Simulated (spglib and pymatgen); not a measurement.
Space group Immm (No. 71); a = 4.7358 Å, b = 7.4228 Å, c = 15.5901 Å, α = β = γ = 90.00°

| atom | site | symmetry | x | y | z |
|---|---|---|---|---|---|
| Ce | 2d | mmm | 0.0000 | 0.5000 | 0.0000 |
| Ce | 4i | mm2 | 0.0000 | 0.0000 | 0.1297 |
| Ag | 8l | m.. | 0.0000 | 0.1939 | 0.3308 |
| Sn | 4j | mm2 | 0.0000 | 0.5000 | 0.2154 |
| Sn | 4h | m2m | 0.5000 | 0.1946 | 0.0000 |

In the conventional cell, repeated periodically, the Sn atom at (0.5000, 0.1946, 0.0000) of the first cell is replaced by Sc; no atom relaxes.

Give the symmetry of the changed crystal and its independent sites.

Orthorhombic, point group mm2 (order 4, from 8), Pearson symbol oP22. (No energy is implied.) Sites in one of the equivalent settings:

Space group Pmm2 (No. 25); a = 4.7358 Å, b = 15.5901 Å, c = 7.4228 Å, α = 90.00°, β = 90.00°, γ = 90.00°

```csv
atom,site,symmetry,x,y,z
Ce,1a,mm2,0.0000,0.0000,0.5000
Ce,2h,m..,0.5000,0.3703,0.5000
Ce,2g,m..,0.0000,0.1297,0.0000
Ag,2h,m..,0.5000,0.1692,0.3061
Ag,2g,m..,0.0000,0.3308,0.1939
Ag,2h,m..,0.5000,0.1692,0.6939
Ag,2g,m..,0.0000,0.3308,0.8061
Sn,2h,m..,0.5000,0.2846,0.0000
Sn,2g,m..,0.0000,0.2154,0.5000
Sc,1c,mm2,0.5000,0.0000,0.8054
Sn,1c,mm2,0.5000,0.0000,0.1946
Ce,1d,mm2,0.5000,0.5000,0.0000
Sn,1b,mm2,0.0000,0.5000,0.3054
Sn,1b,mm2,0.0000,0.5000,0.6946
```

The structure is the DFT-relaxed one (GGA, GGA+U or r2SCAN) of Materials Project entry mp-542824. (spglib and pymatgen; tolerance 0.01 Å.)
